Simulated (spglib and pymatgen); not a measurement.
This cell was written in a non-standard basis with a shifted origin.

```yaml
crystal:
  lattice:
    - [-2.64872, 1.71259, 7.06640]
    - [-3.64565, 1.34035, -6.69294]
    - [-2.14194, -5.08038, 5.42997]
  atoms:
    - { symbol: Hf, position: [0.96348, 0.64152, 0.13975] }
    - { symbol: Hf, position: [0.30302, 0.30198, 0.47929] }
    - { symbol: Hf, position: [0.46348, 0.14152, 0.63975] }
    - { symbol: Hf, position: [0.62394, 0.98107, 0.80021] }
    - { symbol: Te, position: [0.38576, 0.87663, 0.21384] }
    - { symbol: Te, position: [0.19859, 0.71561, 0.71747] }
    - { symbol: Te, position: [0.54120, 0.40641, 0.06566] }
    - { symbol: Te, position: [0.88939, 0.06380, 0.37486] }
    - { symbol: Te, position: [0.72837, 0.56744, 0.56203] }
    - { symbol: Te, position: [0.03757, 0.21924, 0.90464] }
```

**Question.** What is the symmetry of this crystal? Give space group, standard cell and sites.

**Answer.** Trigonal, point group -3, Pearson symbol hR10; the primitive cell holds 10 atoms. Sites, in one of the equivalent choices of origin:

Space group R-3, hexagonal axes (No. 148); a = b = 7.006 Å, c = 19.792 Å, α = β = 90.00°, γ = 120.00°

| atom | site | symmetry | x | y | z |
|---|---|---|---|---|---|
| Hf | 3b | -3. | 0.0000 | 0.0000 | 0.5000 |
| Hf | 6c | 3. | 0.0000 | 0.0000 | 0.1605 |
| Hf | 3a | -3. | 0.0000 | 0.0000 | 0.0000 |
| Te | 18f | 1 | 0.0111 | 0.3315 | 0.2538 |

Coordinates from mp-1224444 of the Materials Project (computed, not measured). By spglib and pymatgen, symprec 0.01 Å.
